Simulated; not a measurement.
The lowest singlet and triplet of H4Si2 (SMILES [SiH2]=[SiH2]); geometries from B3LYP-D3(BJ)/def2-TZVP, each state relaxed from the structure named, with no frequency check.
Singlet at the triplet's geometry (charge 0, multiplicity 1):
```xyz
6

Si    -1.141    -0.207    -0.071
Si     1.142     0.207    -0.051
H     -1.942     1.025    -0.283
H     -1.688    -0.946     1.101
H      1.947    -1.024    -0.253
H      1.670     0.943     1.132
```

A positive gap puts the triplet lower; no zero-point energy. U- takes an unrestricted singlet (broken symmetry where lower, unprojected). The triplet is unrestricted in single-reference levels. Active spaces average the two states.

Cores are frozen in the correlated methods.

Codes used: the program.

Question: Estimate the gap E(singlet) − E(triplet), vertical, at the triplet's geometry that U-CCSD/cc-pV(D+d)Z (spin-contaminated) returns for this input.

Answer: 0.05 eV
